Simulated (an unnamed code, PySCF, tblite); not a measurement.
Bond stretch in NaH, singlet.

Levels: UHF/3-21G = unrestricted Hartree-Fock/3-21G run with PySCF; RKS-B3LYP/6-31G* = PySCF 2.14.0 with restricted B3LYP/6-31G*, spherical d; GFN2-xTB, 300 K electronic temperature (tblite); FCI = full CI/def2-SVP, frozen core run with the unnamed code.

Energies relative to the lowest point of each curve near equilibrium, in kcal/mol; the last columns give the difference from FCI:

```csv
R / Å,UHF/3-21G,RKS-B3LYP/6-31G*,GFN2-xTB,FCI,UHF/3-21G − FCI,RKS-B3LYP/6-31G* − FCI,GFN2-xTB − FCI
1.43,23.1,20.0,1.7,22.8,0.3,-2.8,-21.1
1.53,13.1,10.8,0.0,12.6,0.6,-1.8,-12.6
1.63,6.6,4.9,0.2,6.1,0.5,-1.2,-5.9
1.68,4.3,3.0,0.7,3.9,0.4,-0.9,-3.2
1.76,1.8,1.0,2.0,1.6,0.2,-0.6,0.4
1.81,0.8,0.3,3.0,0.7,0.1,-0.4,2.2
1.89,0.1,0.0,4.7,0.1,0.0,-0.1,4.6
1.93,0.0,0.1,5.6,0.0,0.0,0.1,5.6
2.02,0.5,0.9,7.7,0.4,0.0,0.5,7.3
2.04,0.7,1.2,8.2,0.6,0.0,0.6,7.6
2.21,3.4,4.4,12.2,3.1,0.3,1.2,9.1
2.38,6.7,8.6,15.6,6.7,0.0,1.9,8.8
2.54,9.4,13.1,19.5,10.6,-1.2,2.5,9.0
2.84,13.2,21.7,27.4,17.9,-4.8,3.8,9.4
3.10,15.4,28.9,33.9,23.7,-8.4,5.1,10.2
3.45,17.1,37.5,41.9,29.9,-12.8,7.6,12.0
3.79,18.1,44.7,48.8,33.9,-15.9,10.8,14.8
4.15,18.6,51.1,54.9,36.4,-17.8,14.7,18.5
4.62,18.9,57.7,61.3,37.9,-19.0,19.8,23.4
5.14,19.1,63.1,—,38.6,-19.5,24.6,—
5.70,19.2,67.3,—,38.8,-19.6,28.5,—
6.68,19.3,71.8,—,38.9,-19.6,32.9,—
7.65,19.4,74.0,—,38.9,-19.6,35.1,—
```

UHF/3-21G is furthest from FCI at 5.70 (-19.6 kcal/mol, below); its mean absolute difference over the points is 7.0 kcal/mol.

RKS-B3LYP/6-31G* is furthest from FCI at 7.65 (35.1 kcal/mol, above); its mean absolute difference over the points is 8.6 kcal/mol.

GFN2-xTB is furthest from FCI at 4.62 (23.4 kcal/mol, above); its mean absolute difference over the points is 9.8 kcal/mol.

A dash means that the run gave no value there, or that the column was ended at a point which the program doubted or which failed a test of continuity chosen for this set; such a test can also cut sound points.

The unrestricted determinant behind UHF/3-21G is spin-contaminated at 2.21 to 7.65 Å (<S²> up to 1.0, against 0.00 for a pure singlet). The restricted form behind RKS-B3LYP/6-31G* keeps the bonding electrons paired and can't separate into open-shell fragments.
